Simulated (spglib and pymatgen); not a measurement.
Space group P4/mmm (No. 123); a = b = 3.9249 Å, c = 9.2914 Å, α = β = γ = 90.00°

```csv
atom,site,symmetry,x,y,z
Tb,1a,4/mmm,0.0000,0.0000,0.0000
Bi,2h,4mm,0.5000,0.5000,0.2706
Br,1b,4/mmm,0.0000,0.0000,0.5000
O,4i,2mm.,0.0000,0.5000,0.1504
```

### Question
Expand the sites to the full conventional cell.

### Answer
8 atoms, in fractional coordinates:

```json
[
 {"atom": "Tb", "x": "0.0000", "y": "0.0000", "z": "0.0000"},
 {"atom": "Bi", "x": "0.5000", "y": "0.5000", "z": "0.2706"},
 {"atom": "Bi", "x": "0.5000", "y": "0.5000", "z": "0.7294"},
 {"atom": "Br", "x": "0.0000", "y": "0.0000", "z": "0.5000"},
 {"atom": "O", "x": "0.0000", "y": "0.5000", "z": "0.1504"},
 {"atom": "O", "x": "0.0000", "y": "0.5000", "z": "0.8496"},
 {"atom": "O", "x": "0.5000", "y": "0.0000", "z": "0.1504"},
 {"atom": "O", "x": "0.5000", "y": "0.0000", "z": "0.8496"}
]
```

Coordinates from mp-549475 of the Materials Project (computed, not measured). Analysis: spglib and pymatgen, 0.01 Å.
